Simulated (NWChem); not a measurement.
```tsv
	SMILES	formula	geometry optimised at
A	F[SiH](C)N	CH6FNSi	B3LYP/6-31G* (spherical d)
B	CN[SiH2]F	CH6FNSi	B3LYP/6-31G* (spherical d)
C	C(C#N)B(O)O	C2H4BNO2	B3LYP/6-31G* (spherical d)
D	NC[SiH2]F	CH6FNSi	B3LYP/6-31G* (spherical d)
```

Question: Rank by dipole moment, lowest first, as NWChem gives it at LDA (Slater exchange, VWN5)/def2-TZVP. Flexible species stand in one conformer each, which need not be the lowest.

Answer: D (1.37 D), A (1.75 D), B (2.15 D), C (2.94 D)
